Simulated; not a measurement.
**GaGeHPb (built on the sites of a database entry of CaGaGeH): a soft mode frozen in**

Which phase does GaGeHPb (built on the sites of a database entry of CaGaGeH) fall into along its unstable mode, and how much energy does it gain?

Main program and level: unnamed code; DFT PBEsol, scalar-relativistic, plane waves, PAW.

The structure was built from a prototype and need not be the compound's stable phase.

**1. Set-up**

Symmetry: P3m1, No. 156, trigonal system. The conventional cell has a = 4.197 Å, b = 4.197 Å, c = 4.807 Å, α = 90.00°, β = 90.00°, γ = 120.00°. Nearest to Pb lie 3 H at 2.46 Å. Nearest to Ga lie 1 H at 1.73 Å and 3 Ge at 2.52 Å. Nearest to Ge lie 3 Ga at 2.52 Å. Nearest to H lie 1 Ga at 1.73 Å. Farther neighbours are not listed.

**2. Phonons on a q mesh**

The cell comes from relaxations at this level that are not shown. Stability and thermal properties need the whole zone. Linear response on a 3×3×2 q mesh gives force constants as far as a supercell of that size would.

input.yaml

```yaml
crystal:
  lattice:
    - [4.1969036158, 0.0, 0.0]
    - [-2.0984518079, 3.6346251485, 0.0]
    - [0.0, 0.0, 4.8065094935]
  atoms:
    - { symbol: Pb, position: [0.3333333333, 0.6666666667, 0.011971304] }
    - { symbol: Ga, position: [0.0, 0.0, 0.5638872226] }
    - { symbol: Ge, position: [0.6666666667, 0.3333333333, 0.419165665] }
    - { symbol: H, position: [0.0, 0.0, 0.9237758083] }
kpoints:
  mp_grid: { grid: [12, 12, 10] }
hamiltonian:
  xc: pbesol
scf:
  occupations: { method: methfessel_paxton, width: 0.2 }
output:
  eigenvalues: true
phonons:
  method: dfpt
  qmesh: [3, 3, 2]
  temperatures: { t_max: 1000, t_step: 50 }
  qpath:
    path:
      - [[0.0, 0.0, 0.0], [0.5, 0.0, 0.0], [0.33333333, 0.33333333, 0.0], [0.0, 0.0, 0.0], [0.0, 0.0, 0.5], [0.5, 0.0, 0.5], [0.33333333, 0.33333333, 0.5], [0.0, 0.0, 0.5]]
      - [[0.5, 0.0, 0.5], [0.5, 0.0, 0.0]]
      - [[0.33333333, 0.33333333, 0.5], [0.33333333, 0.33333333, 0.0]]
    npoints: 10
```

Started as:

```console
$ dft run input.yaml --threads 8 --pin off --max-ram 14336MiB --backend cpu --events-out ev --progress --plain --runs-dir out
```

Numbers of over 12 decimals in the logs are rounded to 6 here.

The log of the run:

```text
Warning: phonons: the dynamical matrix that this run interpolates holds no multipole term above the dipole-dipole one, and a site of this crystal is no centre of inversion, so its interpolated transverse optical and acoustic branches and sound speeds can stay off near Gamma, and the density of states and the thermodynamics with them. What a run solves at a wave vector of phonons.qpoints, Gamma apart, where the deck admits one, is free of this, and under fd what a larger phonons.supercell samples
Engine: dft, x86_64-unknown-linux-gnu
Pseudopotentials: kind: paw
Pseudopotential: Pb, paw, valence charge 14, recommended cutoff 420 eV (normal), Pb.paw
Pseudopotential: Ga, paw, valence charge 13, recommended cutoff 420 eV (normal), Ga.paw
Pseudopotential: Ge, paw, valence charge 14, recommended cutoff 420 eV (normal), Ge.paw
Pseudopotential: H, paw, valence charge 1, recommended cutoff 420 eV (normal), H.paw
Functional definition: PBEsol
  exchange = pbesol_x
  correlation = pbesol_c
Crystal: 4 atoms, lattice volume = 73.319 Å³
Basis set: ecut = 420 eV, 1415 PW (Γ), exchange–correlation on 60×60×72 points (8 copies of the dense FFT grid, shifted against one another)
Bands: 26, of which v1, the nominal top of the filled ones, is band 21 counted from 1 (20 counted from 0)
Symmetry: 6 space group operations
k-points: 162 of 1440 (time reversal used)
Non-local potential: Pb, projectors of the file, l = 0: 2, l = 1: 2, l = 2: 2, l = 3: 2
Non-local potential: Ga, projectors of the file, l = 0: 2, l = 1: 2, l = 2: 3, l = 3: 1
Non-local potential: Ge, projectors of the file, l = 0: 2, l = 1: 2, l = 2: 3, l = 3: 1
Non-local potential: H, projectors of the file, l = 0: 2, l = 1: 1
PAW form: soft (Blöchl's): semilocal exchange-correlation on the pseudo side does not see the compensation charge
PAW frozen core: Pb, regenerated for the run's functional, and the local potential with it (the file was generated under x = pbe(κ = 0.804, μ = 0.219515), c = pbe(β = 0.066725))
PAW frozen core: Ga, regenerated for the run's functional, and the local potential with it (the file was generated under x = pbe(κ = 0.804, μ = 0.219515), c = pbe(β = 0.066725))
PAW frozen core: Ge, regenerated for the run's functional, and the local potential with it (the file was generated under x = pbe(κ = 0.804, μ = 0.219515), c = pbe(β = 0.066725))
PAW one-centre angular grid: Pb, 590 points (default); XC on 64 Gauss nodes
PAW one-centre angular grid: Ga, 590 points (default); XC on 64 Gauss nodes
PAW one-centre angular grid: Ge, 590 points (default); XC on 64 Gauss nodes
PAW one-centre angular grid: H, 110 points (default); XC on 64 Gauss nodes
Initial density: superposition of atomic densities (neutral atoms: chi_scale 0, normalization atom), corrected by the library's trained network
Initial wavefunctions: pseudopotential atomic-orbital guess
Functional: x = pbesol(κ = 0.804, μ = 0.123457), c = pbesol(β = 0.046)
SCF iter   1: F=—  HF=-19766.578228 eV  |F-HF|=—  |Δ(HF+E_count)|=         —  Δρ=3.19e-3  dr2=8.45e-3  ethr=1.77e-3  ⟨swp⟩=5.9  Hψ=17921  notcnv=0
preconditioner: auto → Kerker (q_TF=auto, 2.486 Å⁻¹)  [metal: Δε(μ)=0.111 eV  Ē_g=18.105 eV  σ=0.200 eV  W_gap=0.44  n_scr=20 (ndim 8)  ℏωp=28.1 eV  f_vac=0.000  D(μ)=0.33/eV (n_scr^D=0)]
SCF iter   2: F=—  HF=-19766.574185 eV  |F-HF|=—  |Δ(HF+E_count)|=   4.04e-3  S|Δr|=    0.00e0  Δρ=1.88e-3  dr2=3.44e-3  ethr=2.01e-5  ⟨swp⟩=2.0  Hψ=6371  notcnv=0
SCF iter   3: F=—  HF=-19766.573423 eV  |F-HF|=—  |Δ(HF+E_count)|=   7.62e-4  S|Δr|=    0.00e0  Δρ=6.88e-4  dr2=4.63e-4  ethr=8.18e-6  ⟨swp⟩=2.2  Hψ=6198  notcnv=0
SCF iter   4: F=—  HF=-19766.573233 eV  |F-HF|=—  |Δ(HF+E_count)|=   1.90e-4  S|Δr|=    0.00e0  Δρ=3.71e-4  dr2=8.06e-5  ethr=1.10e-6  ⟨swp⟩=2.0  Hψ=5905  notcnv=0
SCF iter   5: F=—  HF=-19766.573235 eV  |F-HF|=—  |Δ(HF+E_count)|=   2.20e-6  S|Δr|=    0.00e0  Δρ=1.28e-4  dr2=1.67e-5  ethr=1.92e-7  ⟨swp⟩=3.0  Hψ=8632  notcnv=0
SCF iter   6: F=—  HF=-19766.573225 eV  |F-HF|=—  |Δ(HF+E_count)|=   9.94e-6  S|Δr|=    0.00e0  Δρ=4.99e-5  dr2=2.16e-6  ethr=3.98e-8  ⟨swp⟩=2.0  Hψ=7527  notcnv=0
SCF iter   7: F=—  HF=-19766.573226 eV  |F-HF|=—  |Δ(HF+E_count)|=   5.63e-7  S|Δr|=    0.00e0  Δρ=3.01e-5  dr2=7.09e-7  ethr=5.14e-9  ⟨swp⟩=2.0  Hψ=7532  notcnv=0
SCF iter   8: F=—  HF=-19766.573225 eV  |F-HF|=—  |Δ(HF+E_count)|=   3.90e-7  S|Δr|=    0.00e0  Δρ=7.65e-6  dr2=1.16e-7  ethr=1.69e-9  ⟨swp⟩=2.0  Hψ=7417  notcnv=0
SCF iter   9: F=—  HF=-19766.573225 eV  |F-HF|=—  |Δ(HF+E_count)|=   2.56e-8  S|Δr|=    0.00e0  Δρ=2.12e-6  dr2=8.81e-9  ethr=2.76e-10  ⟨swp⟩=3.0  Hψ=7524  notcnv=0
SCF iter  10: F=—  HF=-19766.573225 eV  |F-HF|=—  |Δ(HF+E_count)|=   1.65e-9  S|Δr|=    0.00e0  Δρ=6.78e-7  dr2=6.38e-10  ethr=2.10e-11  ⟨swp⟩=2.0  Hψ=5032  notcnv=0
SCF iter  11: F=—  HF=-19766.573225 eV  |F-HF|=—  |Δ(HF+E_count)|=  4.00e-11  S|Δr|=    0.00e0  Δρ=2.55e-7  dr2=5.03e-11  ethr=1.52e-12  ⟨swp⟩=2.3  Hψ=5958  notcnv=0
SCF iter  12: F=-19766.573225 eV  HF=-19766.573225 eV  |F-HF|=3.64e-12  |Δ(HF+E_count)|=  3.64e-12  S|Δr|=    0.00e0  Δρ=4.51e-8  dr2=2.12e-12  ethr=1.00e-12  ⟨swp⟩=7.9  Hψ=20215  notcnv=0
SCF 1 converged in 12 iterations: F = -19766.573225 eV  dr2 = 2.12e-12
  greatest PAW one-centre occupation: 0.998 electrons in one spin orbital (limit 2), on the Ge atom at site 2 (counted from 0), in its partial waves of l = 2
Initial density: read from a saved state, or passed on in memory by an earlier SCF of this step, an earlier step, the calling program or the single point that the run made first
iter 1 solved again at ethr=1.37e-7 eV; its pass at ethr=3.10e-3 eV (dr2=5.75e-5 eV) is discarded
SCF iter   1: F=—  HF=-19766.573227 eV  |F-HF|=—  |Δ(HF+E_count)|=         —  Δρ=8.22e-7  dr2=3.63e-10  ethr=1.37e-7  ⟨swp⟩=3.3  Hψ=29197  notcnv=0
eigensolver tolerance schedule: the retry pair's looser diagonalisation over-reported the residual by 158369.15 of it (diagonalisation noise at an unbounded share of the residual, at the tolerance the schedule requests for it); recorded, not acted on — ethr = c·dr2/N_el stays at c = 1.0e-1
preconditioner: auto → Kerker (q_TF=auto, 2.486 Å⁻¹)  [metal: Δε(μ)=0.122 eV  Ē_g=18.158 eV  σ=0.200 eV  W_gap=0.48  n_scr=20 (ndim 8)  ℏωp=28.1 eV  f_vac=0.000  D(μ)=0.33/eV (n_scr^D=0)]
SCF iter   2: F=—  HF=-19766.573225 eV  |F-HF|=—  |Δ(HF+E_count)|=   1.23e-6  S|Δr|=    0.00e0  Δρ=6.33e-7  dr2=1.64e-10  ethr=1.00e-12  ⟨swp⟩=3.6  Hψ=12033  notcnv=0
SCF iter   3: F=—  HF=-19766.573225 eV  |F-HF|=—  |Δ(HF+E_count)|=  1.93e-10  S|Δr|=    0.00e0  Δρ=3.34e-7  dr2=4.75e-11  ethr=1.00e-12  ⟨swp⟩=2.0  Hψ=5022  notcnv=0
SCF iter   4: F=-19766.573225 eV  HF=-19766.573225 eV  |F-HF|=1.46e-11  |Δ(HF+E_count)|=  5.09e-11  S|Δr|=    0.00e0  Δρ=1.39e-7  dr2=9.74e-12  ethr=1.00e-12  ⟨swp⟩=2.5  Hψ=12399  notcnv=0
SCF 2 converged in 4 iterations: F = -19766.573225 eV  dr2 = 9.74e-12
phonons: the bands overlap, so this run is a metal and interpolates without the dipole-dipole term. If the crystal is really an insulator or semiconductor, its LO-TO splitting is missing
NSCF: frozen V_eff on 162 k-points
NSCF: frozen V_eff on 398 k-points
DFPT response loops at q = (0, 0, 0) (fractional): preconditioner auto → Kerker (q_TF=auto, 2.486 Å⁻¹) (partly filled bands, converged f_vac=0.000); β = 1.00, the filter's whole step (`scf.mixing.beta` (0.50) is not read by the response loops under this deck's `scf.mixing.preconditioner`; to damp them name `kerker` or `kerker_dos`, under which they read `scf.mixing.beta`, and type it under 1.00, their step now; both keys bind the ground state too); Broyden in place of MSR1
NSCF: frozen V_eff on 796 k-points
DFPT response loops at q = (0, 0, -0.5) (fractional): mixed as the last ones told, above
NSCF: frozen V_eff on 1560 k-points
DFPT response loops at q = (0, 0.333333, 0) (fractional): mixed as the last ones told, above
NSCF: frozen V_eff on 1560 k-points
DFPT response loops at q = (0, 0.333333, -0.5) (fractional): mixed as the last ones told, above
NSCF: frozen V_eff on 1464 k-points
DFPT response loops at q = (0.333333, 0.333333, 0) (fractional): mixed as the last ones told, above
NSCF: frozen V_eff on 1464 k-points
DFPT response loops at q = (0.333333, 0.333333, -0.5) (fractional): mixed as the last ones told, above
SCF converged after 12 iterations
Stability not checked: this state was not tested for a lower state beside it, because cold or Methfessel-Paxton smearing, or corrected tetrahedra, fill the levels in a way that the test cannot read (fill_not_monotonic; see scf.lower_state_search)
Free energy (F): -19766.573225 eV
Harris-Foulkes:  -19766.573225 eV  (|F-HF|=3.64e-12)
Internal energy: -19766.577509 eV  (E = F + TS)
E sigma→0 (E₀):  -19766.574296 eV
Entropy (-TS):   0.004284 eV (1.071 meV/atom)
Fermi energy:    9.614955 eV
--- Per-component energies (eV) ---
  E_band       = -219.144862
  E_kinetic    = 528.481836
  E_local      = -5388.609854  (includes V_loc(G=0)·N_el)
  E_nonlocal   = 1197.178517
  E_hartree    = 2383.009031
  E_xc         = -371.939533
  E_vxc        = -267.725662  (∫ρ·V_xc dr)
  E_paw        = -14181.274655  (= ΣΔE_a)
  E_vpaw       = -1054.487074  (= ΣTr[D̂ρ^β])
  E_aug_tail   = -0.000644  (compensation charges beyond the density's cutoff)
  E_ewald      = -3935.265238
  E_core_change = 1.843031  (= ΣΔE_core)
  E_smearing   = 0.004284  (= −TS)
  E_closure    = -0.000000  (closes the sum)
  Σ components = -19766.573225   (vs F -19766.573225, Δ=0.00e0)
--- Band table (eV; the first three rows and the last of 162) ---
  k-point 0: bands = [... 17 lower, 4.8057, 8.9277, 9.4296, 9.4296, 10.6453, 10.6453, 10.6668, 14.9738, ... 1 higher]
  k-point 1: bands = [... 17 lower, 5.2579, 8.9979, 9.4358, 9.4358, 10.6745, 10.7229, 10.7229, 14.6951, ... 1 higher]
  k-point 2: bands = [... 17 lower, 6.0848, 9.2091, 9.4538, 9.4538, 10.6866, 10.9495, 10.9495, 14.1064, ... 1 higher]
  k-point 161: bands = [... 17 lower, 2.5754, 4.3471, 5.2325, 6.3340, 13.8096, 14.0440, 14.6769, 14.9842, ... 1 higher]
--- Phonons (Γ-DFPT): 8 representative perturbations + reference (Σ response iterations 30) ---
  ASR residual: 3.156e-5 → 0.000e0 eV/Å²; symmetrization residual: 1.536e-6 eV/Å²
  ASR residual per site (eV/Å²): 3.16e-5 5.27e-6 2.97e-7 1.68e-6
  Γ frequencies (cm⁻¹): -29.59 -29.59 0.00 0.00 0.00 79.40 134.63 208.23 208.23 469.35 469.35 1151.80
--- Phonons (arbitrary-q DFPT): 6 irreducible q on the 3×3×2 mesh ---
  q = [0.0000, 0.0000, 0.0000] (star 1, of the zone-centre solve; hermiticity 4.41e-7, symmetrization 2.02e-12): -29.59 -29.59 -0.00 -0.00 0.00 79.40 134.63 208.23 208.23 469.35 469.35 1151.80
  q = [0.0000, 0.0000, -0.5000] (star 1, 8 solved perturbations in 2240 linear systems a pass and spin channel, the states on 398 of 1440 k-point pairs; hermiticity 3.13e-7, symmetrization 4.01e-12): 26.19 26.19 66.87 70.24 70.24 94.77 139.99 214.71 214.71 527.56 527.56 1186.49
  q = [0.0000, 0.3333, 0.0000] (star 6, 12 solved perturbations on 780 of 1440 k-point pairs; hermiticity 5.35e-7, symmetrization 1.38e-13): 10.20 41.38 50.27 61.61 87.77 97.42 153.75 210.01 213.59 495.55 612.86 1135.81
  q = [0.0000, 0.3333, -0.5000] (star 6, 12 solved perturbations on 780 of 1440 k-point pairs; hermiticity 3.09e-7, symmetrization 1.53e-13): 20.74 24.18 37.26 71.56 79.23 99.90 153.73 206.81 212.99 495.56 602.49 1123.46
  q = [0.3333, 0.3333, 0.0000] (star 2, 8 solved perturbations in 3976 linear systems a pass and spin channel, the states on 732 of 1440 k-point pairs; hermiticity 4.21e-7, symmetrization 1.43e-7): 29.46 35.83 40.32 84.21 93.66 95.42 169.04 179.67 221.23 533.68 608.92 1105.34
  q = [0.3333, 0.3333, -0.5000] (star 2, 8 solved perturbations in 3976 linear systems a pass and spin channel, the states on 732 of 1440 k-point pairs; hermiticity 3.81e-7, symmetrization 1.23e-7): 14.49 36.60 49.15 78.43 86.59 99.74 168.53 185.03 222.83 560.08 631.07 1125.24
  sum rule: each row above includes the acoustic sum rule's correction from the zone centre's row sums; it moved no ω² by more than (0.67 cm⁻¹)²
  mesh force constants: q→R imaginary residual 2.22e-16; ASR residual 3.156e-5 → 0.000e0 eV/Å²; symmetrization residual 6.217e-15 eV/Å²
  interpolated dispersion: 93 rows × 12 modes
  density of states and harmonic sums: on the 18×18×14 q-mesh, interpolated from the force constants of a 3×3×2 supercell (no non-analytic term)
  largest difference from the sums on the solved wave vectors: F 5.78e-2 eV, S 7.70e-5 and C_V 1.92e-5 eV/K
  zero-point energy: 0.195274 eV/cell   skipped modes (ω ≤ 0): 39, of them read as no rigid motion or as one in doubt: 36 (5.379e-2 modes/cell left out, lowest -29.59 cm⁻¹)   left out of the sums: 4.54e-3 of the cell's modes: C_V's classical limit lies that fraction below 3 k_B per atom; for a crystal, a wire or a layer, F and S can be off by more, and a phonons.interpolated_qmesh denser along its periods is the remedy for the sampling
```

It took 11 min on 8 threads of AMD EPYC 7R13 (Zen 3), shared host; peak memory 3.9 GiB; 84 min of CPU time.

Numbers from this step:

```yaml
volume_per_atom: 18.33 Å³
gap_on_the_k_mesh: 0 eV
sum_rule_residual_before_enforcement: 3.16e-5 eV/Å²
lowest_frequency_on_the_path: -29.59 cm⁻¹
point_group: 3m
highest_frequency_on_the_path_or_at_a_solved_wavevector: 1186 cm⁻¹
highest_optical_mode_at_the_zone_centre_no_lo_to_term: 1152 cm⁻¹
lowest_optical_zone_centre_mode: -29.59 cm⁻¹
lowest_mode_on_the_q_mesh_acoustic_modes_at_gamma_apart: -29.59 cm⁻¹
```

Frequencies (cm⁻¹) solved at each irreducible wavevector; negative means imaginary. Frequencies by wavevector, by row:

```
q in reciprocal lattice units  star  mode 1  mode 2  mode 3  mode 4  mode 10  mode 11  mode 12
                        0 0 0     1   -29.6   -29.6       0       0    469.4    469.4     1152
                     0 0 -0.5     1    26.2    26.2    66.9    70.2    527.6    527.6     1186
                   0 0.3333 0     6    10.2    41.4    50.3    61.6    495.6    612.9     1136
                0 0.3333 -0.5     6    20.7    24.2    37.3    71.6    495.6    602.5     1124
              0.3333 0.3333 0     2    29.5    35.8    40.3    84.2    533.7    608.9     1105
           0.3333 0.3333 -0.5     2    14.5    36.6    49.1    78.4    560.1    631.1     1125
```

Interpolated from a 3×3×2 q mesh. The phonon branches at the labelled points (cm⁻¹):

```
    point  branch 1  branch 2  branch 3  branch 4  branch 9  branch 10  branch 11  branch 12
        Γ       -30       -30         0         0       208        469        469       1152
  halfway         4        34        46        55       214        491        571       1144
        M         3        48        53        64       214        496        649       1124
  halfway        14        43        45        81       218        513        630       1115
        K        30        36        40        84       221        534        609       1105
  halfway        22        29        48        66       216        501        584       1139
        Γ       -30       -30         0         0       208        469        469       1152
  halfway        13        13        46        50       212        499        499       1169
        A        26        26        67        70       215        528        528       1186
  halfway        20        28        41        71       213        501        574       1140
        L        20        22        38        72       213        496        634       1112
  halfway        15        33        43        76       219        527        633       1119
        H        14        37        49        78       223        560        631       1125
  halfway        21        30        38        73       216        506        584       1133
        A        26        26        67        70       215        528        528       1186
jump to L        20        22        38        72       213        496        634       1112
  halfway        15        32        50        68       214        496        641       1118
        M         3        48        53        64       214        496        649       1124
jump to H        14        37        49        78       223        560        631       1125
  halfway        26        32        44        87       222        547        620       1115
        K        30        36        40        84       221        534        609       1105
```

Symmetry leaves 6 wavevectors to solve. The lowest mode among them, the acoustic zeros apart, lies at Γ and is imaginary, 29.6i cm⁻¹, so the energy falls along it.

**3. The mode frozen in, largest atomic shift 0 Å**

The mode followed lies at Γ with frequency 29.6i cm⁻¹ and is 2-fold degenerate, the softest among the wavevectors solved. At small amplitude the distorted cell has space group no. 8 by a symmetry search on the positions. The undistorted cell that holds it gives the zero of energy on the same k mesh.

input.yaml, the sections that differ from step 2:

```yaml
output:
  forces: true
  stress: true
  eigenvalues: true
# crystal, kpoints, hamiltonian, scf: as in step 2
# phonons: removed
```

The log of the run:

```text
[...]
Crystal: 4 atoms, lattice volume = 73.319 Å³
Basis set: ecut = 420 eV, 1415 PW (Γ), exchange–correlation on 60×60×72 points (8 copies of the dense FFT grid, shifted against one another)
Bands: 26, of which v1, the nominal top of the filled ones, is band 21 counted from 1 (20 counted from 0)
Symmetry: 6 space group operations
[...]
k-points: 162 of 1440 (time reversal used)
[...]
k-point 0: bands = [... 17 lower, 4.8057, 8.9277, 9.4295, 9.4295, 10.6453, 10.6453, 10.6668, 14.9738, ... 1 higher]
  k-point 1: bands = [... 17 lower, 5.2579, 8.9979, 9.4357, 9.4357, 10.6744, 10.7229, 10.7229, 14.6951, ... 1 higher]
  k-point 2: bands = [... 17 lower, 6.0848, 9.2092, 9.4537, 9.4537, 10.6866, 10.9495, 10.9495, 14.1064, ... 1 higher]
  k-point 161: bands = [... 17 lower, 2.5754, 4.3471, 5.2324, 6.3340, 13.8096, 14.0440, 14.6769, 14.9842, ... 1 higher]
[key lines of the parts left out:]
SCF converged after 9 iterations
Free energy (F): -19766.573225 eV
Fermi energy:    9.614948 eV
P = ⅓ Tr σ = 0.0052 GPa (0.052 kbar)
```

The job ended after 3.2 s (8 threads; peak memory 0.64 GiB).

Numbers from this step:

* pressure: 0.005212 GPa
* energy from the undistorted cell: 0 meV/atom

The run ends at a pressure of 0.01 GPa, with forces up to 0.0010 eV/Å.

(Continued in part 2 of 3.)

[Logs are printed without paths, hosts, clocks, repeated set-up lines and the standing remarks that a program may print on its own settings, such as how far it seeks lower states.]

[Hosts, paths, dates, database ids (printed as entryN), source tags and the programs' standing remarks are cut or masked in the printed files.]
